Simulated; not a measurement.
A self-consistent single point of CsPbCl₃ (P4mm, 5 atoms in the cell) with the unnamed code.

Computed with PBE (plane waves, PAW; the unnamed code).

```
CELL_PARAMETERS angstrom
      5.63805     0.00000     0.00000
      0.00000     5.63805     0.00000
      0.00000     0.00000     5.63805
ATOMIC_POSITIONS crystal
  Cs 0.00000 0.00000 0.00887
  Pb 0.50000 0.50000 0.50000
  Cl 0.50000 0.00000 0.50000
  Cl 0.00000 0.50000 0.50000
  Cl 0.50000 0.50000 0.00000
```

Reference input (self-consistent single point, DFT, PBE, plane waves, default PAW files): basis.ecutwfc = 30.9 Ry; kpoints.mp_grid.grid = 5 5 5; hamiltonian.xc = pbe; hamiltonian.pseudopotentials = {kind: paw} (the program's default PAW files); scf.occupations.method = fermi_dirac; scf.occupations.width = 0.0037 Ry. This run's input differs from it in these lines:

Input for the unnamed code:
```diff
@@ -15,3 +15,3 @@
   mp_grid:
-    grid: [5, 5, 5]
+    grid: [7, 7, 7]
 hamiltonian:
```

The program printed (abridged):

```
SCF iter   1: F=—  HF=-20823.308366 eV  |F-HF|=—  |Δ(HF+E_count)|=         —  Δρ=4.74e-4  dr2=2.53e-4  ethr=1.77e-3  ⟨swp⟩=7.3  Hψ=5605  notcnv=0
all-band conjugate gradients solve this SCF's bands
preconditioner: auto → Resta (q_TF=auto, 2.159 Å⁻¹)
SCF iter   2: F=—  HF=-20823.307436 eV  |F-HF|=—  |Δ(HF+E_count)|=   9.30e-4  Δρ=2.04e-4  dr2=5.13e-5  ethr=5.76e-7  ⟨swp⟩=3.0  Hψ=2624  notcnv=0  defer=4
SCF iter   3: F=—  HF=-20823.307471 eV  |F-HF|=—  |Δ(HF+E_count)|=   3.48e-5  Δρ=9.63e-5  dr2=8.25e-6  ethr=1.17e-7  ⟨swp⟩=2.0  Hψ=1854  notcnv=0  defer=4
SCF iter   4: F=—  HF=-20823.307496 eV  |F-HF|=—  |Δ(HF+E_count)|=   2.45e-5  Δρ=3.69e-5  dr2=1.68e-6  ethr=1.88e-8  ⟨swp⟩=2.0  Hψ=1573  notcnv=0  defer=4
SCF iter   5: F=—  HF=-20823.307500 eV  |F-HF|=—  |Δ(HF+E_count)|=   4.70e-6  Δρ=1.17e-5  dr2=2.16e-7  ethr=3.83e-9  ⟨swp⟩=2.0  Hψ=1881  notcnv=0  defer=4
SCF iter   6: F=-20823.307501 eV  HF=-20823.307501 eV  |F-HF|=3.08e-9  |Δ(HF+E_count)|=   2.10e-7  Δρ=2.73e-6  dr2=1.56e-8  ethr=2.27e-10  ⟨swp⟩=8.9  Hψ=5316  notcnv=0
SCF 1 converged in 6 iterations: F = -20823.307501 eV  dr2 = 1.56e-8
Free energy (F): -20823.307501 eV
Internal energy: -20823.307501 eV  (E = F + TS)
E sigma→0 (E₀):  -20823.307501 eV
Fermi energy:    4.781167 eV
--- Forces (eV/Å), atoms counted from 1 ---
  atom   1  Cs    -0.00000000     0.00000000    -0.00929962
  atom   2  Pb     0.00000000     0.00000000     0.01265210
  atom   3  Cl     0.00000000     0.00000000    -0.00389740
  atom   4  Cl     0.00000000     0.00000000    -0.00389740
  atom   5  Cl     0.00000000     0.00000000     0.00444336
--- Stress (GPa, compression-positive) ---
        1.256542       0.000000      -0.000000
        0.000000       1.256542       0.000000
       -0.000000       0.000000       1.256847
  P = ⅓ Tr σ = 1.2566 GPa (12.566 kbar)
  The stress holds the Pulay correction. Without it, at fixed plane waves, as pw.x and ABINIT print it: P = 1.2513 GPa
```

The run converged in 6 iterations. Against the reference run the free energy hardly moves (within 1 meV/atom), the pressure moves little (1.23 to 1.26 GPa), the largest force stays at 0.013 eV/Å and the gap on the mesh goes from 2.994 to 2.551 eV.

The starting cell has typed, rounded lattice constants, without a prior relaxation at this level. Its lattice was rescaled by up to half a per cent. One atom was moved a little off its site on purpose. Spin-orbit coupling is off. The unnamed code's pressure includes its estimate of the finite-basis (Pulay) stress. Another mesh or the band path of this cell gives a smaller gap, so this value is not converged in the mesh.
